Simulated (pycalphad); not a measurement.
Effect of Cu content in Al-Cu-Mg

Source of the numbers: pycalphad with the COST 507 light-alloy database (1999); pressure 1 atm. The database dates from 1999; later assessments differ in places, in temperatures and in the compounds included. Amounts are mole fractions of atoms. Kinetics are ignored, which matters at the lower temperatures.

```json
[
 {"alloy": "Al-0.4473Cu-2.026Mg (wt.%)", "liquidus (°C)": "649", "first solid": "fcc", "solidus (°C)": "615", "phases at 147 °C": "fcc 0.98, TAU 0.02"},
 {"alloy": "Al-0.6584Cu-2.024Mg (wt.%)", "liquidus (°C)": "648", "first solid": "fcc", "solidus (°C)": "[?]", "phases at 147 °C": "[?]"},
 {"alloy": "Al-0.869Cu-2.021Mg (wt.%)", "liquidus (°C)": "648", "first solid": "fcc", "solidus (°C)": "604", "phases at 147 °C": "fcc 0.96, TAU 0.04"},
 {"alloy": "Al-1.312Cu-2.016Mg (wt.%)", "liquidus (°C)": "647", "first solid": "fcc", "solidus (°C)": "593", "phases at 147 °C": "fcc 0.96, TAU 0.04, SPHASE 0.01"}
]
```

Problem. Fill in the missing entries.

Solution. 
- Al-0.6584Cu-2.024Mg (wt.%), solidus (°C): 610
- Al-0.6584Cu-2.024Mg (wt.%), phases at 147 °C: fcc 0.97, TAU 0.03

Database names, with the compositions (at.%) that they take in these runs: SPHASE: Al 50 Cu 25 Mg 25; TAU: Al 50-54 Mg 39 Cu 6-11.
